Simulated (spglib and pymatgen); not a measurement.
```cif
data_O56Pr16Ru16
_chemical_formula_sum 'Pr16 Ru16 O56'
_space_group_name_H-M_alt 'Fd-3m :1'
_space_group_IT_number 227
_space_group_name_Hall 'F 4d 2 3 -1d'
_cell_length_a 10.52245
_cell_length_b 10.52245
_cell_length_c 10.52245
_cell_angle_alpha 90.000
_cell_angle_beta 90.000
_cell_angle_gamma 90.000
loop_
_atom_site_label
_atom_site_type_symbol
_atom_site_symmetry_multiplicity
_atom_site_Wyckoff_symbol
_atom_site_fract_x
_atom_site_fract_y
_atom_site_fract_z
_atom_site_occupancy
Pr1 Pr 16 c 0.12500 0.12500 0.12500 1
Ru1 Ru 16 d 0.62500 0.62500 0.62500 1
O1 O 8 a 0.00000 0.00000 0.00000 1
O2 O 48 f 0.00000 0.00000 0.29590 1
```

### Question
What layers does a cut along (111) meet, and what is the surface unit cell?

### Answer
Surface mesh 7.440 Å × 7.440 Å, angle 120.0°, area 47.94 Å². The stacking repeats (up to a lateral shift) every 6.075 Å. Layers (atoms within 0.1 Å grouped), per mesh:

```tsv
layer	height (Å)	atoms	formal charge	gap to next (Å)
1	0.00	O3	-6	0.48
2	0.48	Ru3 Pr	+15	0.48
3	0.96	O3	-6	1.52
4	2.48	O3	-6	0.28
5	2.76	O	-2	0.76
6	3.52	Ru Pr3	+13	0.76
7	4.28	O	-2	0.28
8	4.56	O3	-6	1.52
```

With formal charges Pr +3, Ru +4, O -2: every repeat unit of whole layers carries a dipole, Tasker type III (polar); the ideal cut needs charge compensation.

The structure is the DFT-relaxed one (GGA, GGA+U or r2SCAN) of Materials Project entry mp-3430. (spglib and pymatgen; tolerance 0.01 Å.)
